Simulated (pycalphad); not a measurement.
# Phase fractions of Cu-58.59Al-14.92Zn (wt.%)

CALPHAD calculation (pycalphad, COST 507 light-alloy database (1999)), 1 atm. The database dates from 1999; later assessments differ in places, in temperatures and in the compounds included. The system is extrapolated from its subsystems; higher-order compounds may be missing. Amounts are mole fractions of atoms. Kinetics are ignored, which matters at the lower temperatures.

```
T (°C)  liquid    fcc    bcc  ALCU_THETA  hcp (Zn)
------  ------  -----  -----  ----------  --------
577      1.000      -      -           -         -
537      0.885  0.115      -           -         -
497          -  0.530  0.242       0.228         -
457          -  0.520  0.206       0.274         -
417          -  0.515  0.178       0.307         -
377          -  0.512  0.157       0.331         -
337          -  0.510  0.141       0.349         -
297          -  0.509  0.129       0.363         -
257          -  0.507  0.120       0.373         -
217          -  0.505  0.114       0.381         -
177          -  0.502  0.111       0.387         -
137          -  0.489      -       0.444     0.067
97           -  0.483      -       0.444     0.073
```

Database names, with the compositions (at.%) that they take in these runs: ALCU_THETA: Al 67 Cu 32.
